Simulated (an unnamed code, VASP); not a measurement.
# BP in two plane-wave programs, part 2 of 2

One calculation is typed for both programs; each brings its own data sets and cutoff. How far apart do they land? The cell is taken from a series of VASP runs on this material, whose earlier steps may have relaxed, scaled or displaced it; both programs get it as it stands.

VASP 6.6.1 and the unnamed code.

So far. Step 4 (Comparison): The walks stopped with 0.03 GPa left in the unnamed code and -0.01 GPa in VASP; each walk ends within a tolerance, so the volume difference is uncertain by about these residues over the bulk modulus, most in soft cells.

## (5) VASP: relaxation of cell and atoms, PBE

Level of this step: PBE; plane waves and PAW (P, B) (VASP).

The relaxed volume is the usual yardstick between codes: its relative difference is about their pressure difference at one cell divided by the bulk modulus. The cell compared in this pair holds 23.36 Å³, against 22.63 Å³ for the pair before.

File INCAR:

```
SYSTEM = BP
PREC = Accurate
ENCUT = 450
EDIFF = 1E-07
NELM = 100
ISMEAR = 0
SIGMA = 0.03
LREAL = .FALSE.
ALGO = Normal
GGA = PE
NBANDS = 10
LORBIT = 11
LWAVE = .FALSE.
LCHARG = .FALSE.
KPAR = 4
IBRION = 2
NSW = 50
ISIF = 3
EDIFFG = -0.002
```

File POSCAR:

```
BP
1.0
    0.0000000000      2.2690000000      2.2690000000
    2.2690000000      0.0000000000      2.2690000000
    2.2690000000      2.2690000000      0.0000000000
P B
1 1
Direct
    0.7500000000      0.7500000000      0.7500000000
    0.0000000000      0.0000000000      0.0000000000
```

File KPOINTS:

```
Automatic mesh
0
Gamma
12 12 12
0 0 0
```

PAW data sets: P and B (PBE family, release 64).

On the command line:

```bash
$ mpirun -np 4 vasp_std
```

Numbers of over 12 decimals in the logs are rounded to 6 here.

Log:

```text
[banner, memory and clock lines left out]
running    4 mpi-ranks, on    1 nodes
[...]
LDA part: xc-table for (Slater+PW92), standard interpolation
 POSCAR, INCAR and KPOINTS ok, starting setup
[...]
entering main loop
       N       E                     dE             d eps       ncg     rms          rms(c)
DAV:   1     0.715788153983E+01    0.71579E+01   -0.36603E+03  1456   0.640E+02
DAV:   2    -0.131664640401E+02   -0.20324E+02   -0.19356E+02  2010   0.103E+02
DAV:   3    -0.136358255571E+02   -0.46936E+00   -0.46866E+00  1798   0.148E+01
DAV:   4    -0.136375183528E+02   -0.16928E-02   -0.16926E-02  1774   0.103E+00
[...]
DAV:  11    -0.129301871893E+02   -0.93588E-05   -0.10155E-05  1854   0.227E-02    0.314E-02
DAV:  12    -0.129301881624E+02   -0.97310E-06   -0.38104E-06  1640   0.106E-02    0.801E-03
DAV:  13    -0.129301881144E+02    0.48060E-07   -0.75731E-08  1242   0.205E-03
   1 F= -.12930188E+02 E0= -.12930188E+02  d E =-.129302E+02
[...]
DAV:   6    -0.129303679016E+02    0.46159E-06   -0.12902E-07  1486   0.245E-03    0.997E-04
DAV:   7    -0.129303678665E+02    0.35067E-07   -0.99998E-09   748   0.573E-04
   2 F= -.12930368E+02 E0= -.12930368E+02  d E =-.179752E-03
 trial-energy change:   -0.000180  1 .order   -0.000191   -0.001335    0.000954
 step:   0.5763(harm=  0.5833)  dis= 0.00000  next Energy=   -12.930571 (dE=-0.383E-03)
[...]
N       E                     dE             d eps       ncg     rms          rms(c)
DAV:   1    -0.129307200671E+02   -0.35217E-03   -0.48668E-03  1622   0.449E-01    0.861E-02
DAV:   2    -0.129306023257E+02    0.11774E-03   -0.24663E-04  1606   0.832E-02    0.474E-02
DAV:   3    -0.129305717514E+02    0.30574E-04   -0.67999E-05  1616   0.398E-02    0.127E-02
DAV:   4    -0.129305703507E+02    0.14007E-05   -0.26795E-06  1694   0.100E-02    0.101E-02
DAV:   5    -0.129305706812E+02   -0.33056E-06   -0.70404E-07  1674   0.508E-03    0.507E-03
DAV:   6    -0.129305708654E+02   -0.18416E-06   -0.22579E-08   746   0.105E-03    0.407E-04
DAV:   7    -0.129305708826E+02   -0.17267E-07   -0.25040E-09   738   0.355E-04
   3 F= -.12930571E+02 E0= -.12930571E+02  d E =-.382768E-03
[...]
reached required accuracy - stopping structural energy minimisation
```

OUTCAR, selected parts (step 5):

```text
  Total        0.0011564      0.0011564      0.0011564      0.0000000     -0.0000000      0.0000000
  in kB        0.0788520      0.0788520      0.0788520      0.0000000     -0.0000000      0.0000000
  external PRESSURE =       0.0788520 kB  Pullay stress =       0.0000000 kB

 POSITION                                       TOTAL-FORCE (eV/Angst)
 -----------------------------------------------------------------------------------
      3.40993      3.40993      3.40993        -0.000000     -0.000000     -0.000000
      0.00000      0.00000      0.00000         0.000000      0.000000      0.000000
 -----------------------------------------------------------------------------------
    total drift:                               -0.000000     -0.000000     -0.000000

  FREE ENERGIE OF THE ION-ELECTRON SYSTEM (eV)
  ---------------------------------------------------
  free  energy   TOTEN  =       -12.9305708826 eV

  energy  without entropy=      -12.9305708826  energy(sigma->0) =      -12.93057088

[... 2 parts as in an earlier step ...]

[... 2 further parts left out ...]
[key lines of the parts left out:]
E-fermi :   7.5542
```

## (6) the unnamed code: relaxation of cell and atoms, PBE

The same cell, functional, mesh and smearing now go to the unnamed code, which takes its cutoff from its data sets.

The cell is taken from a series of VASP runs on this material, whose earlier steps may have relaxed, scaled or displaced it; both programs get it as it stands.

File input.yaml:

```yaml
crystal:
  lattice:
    - [0.0, 2.269, 2.269]
    - [2.269, 0.0, 2.269]
    - [2.269, 2.269, 0.0]
  atoms:
    - { symbol: P, position: [0.75, 0.75, 0.75] }
    - { symbol: B, position: [0.0, 0.0, 0.0] }
hamiltonian:
  xc: pbe
  pseudopotentials: { kind: paw }
kpoints:
  mp_grid: { grid: [12, 12, 12] }
scf:
  occupations: { method: gaussian, width: 0.03 }
relax:
  f_tol: 0.01
  max_steps: 60
  cell: { stress_tol: 0.05 }
output:
  forces: true
  stress: true
```

On the command line:

```bash
$ dft run input.yaml --threads 4 --pin off --max-ram 9216MiB --backend cpu --events-out ev --progress --plain --runs-dir out
```

Log:

```text
[...]
Crystal: 2 atoms, lattice volume = 23.363 Å³
Basis set: ecut = 420 eV, 459 PW (Γ), exchange–correlation on 48×48×48 points (8 copies of the dense FFT grid, shifted against one another)
Bands: 8, of which v1, the nominal top of the filled ones, is band 4 counted from 1 (3 counted from 0)
Symmetry: 24 space group operations
[...]
k-points: 72 of 1728 (time reversal used)
[...]
0.000000       0.014157       0.000000
        0.000000       0.000000       0.014157
  P = ⅓ Tr σ = 0.0142 GPa (0.142 kbar)
--- Relaxed structure (3 steps of the walk, 3 accepted, 1 SCFs on fresh bases) ---
[...]
cell:  # Å, volume = 23.5224 Å³
    - [0, 2.274139, 2.274139]
    - [2.274139, 0, 2.274139]
    - [2.274139, 2.274139, 0]
  atoms:
    - { symbol: P, position: [0.750000, 0.750000, 0.750000] }
    - { symbol: B, position: [0, 0, 0] }
[key lines of the parts left out:]
SCF converged after 4 iterations
Free energy (F): -912.447283 eV
Fermi energy:    9.795954 eV
```

The job ended after 1.1 s (4 threads of Intel Xeon Platinum 8559C (Emerald Rapids), shared host; peak memory 0.36 GiB).

## (7) Differences

What differs besides the data sets and the points named for the pairs above, as far as they apply: VASP leaves aspherical gradient terms in its spheres out (LASPH is not set), the unnamed code keeps them. Total energies have different zeros and are not compared.

Both answers:

| quantity | unnamed code | VASP | difference |
| --- | --- | --- | --- |
| volume (Å³) | 23.52 | 23.50 | +0.11 % |
| edge a after relaxation, in the typed setting (Å) | 3.216 | 3.215 | +0.04 % |

The walks stopped with 0.01 GPa left in the unnamed code and 0.01 GPa in VASP; each walk ends within a tolerance, so the volume difference is uncertain by about these residues over the bulk modulus, most in soft cells.

## (8) Summary of results

| Item | Value |
| --- | --- |
| difference in volume (relaxation of cell and atoms, LDA) | 0.021 % |
| difference in volume (relaxation of cell and atoms, PBE) | 0.11 % |

In words: The difference in volume is 0.11 % (relaxation of cell and atoms, PBE), within the 1.2 % picked in this series as the mark of a large difference, as far as the stopping tolerances let one tell. How closely two codes agree says nothing of how well the functional describes the real material.

[Lines on the potential files, build, host, timing and source positions are cut from VASP's logs without a mark.]

[Logs are printed without paths, hosts, clocks, repeated set-up lines and the standing remarks that a program may print on its own settings, such as how far it seeks lower states.]

[Hosts, paths, dates, database ids (printed as entryN), source tags and the programs' standing remarks are cut or masked in the printed files.]
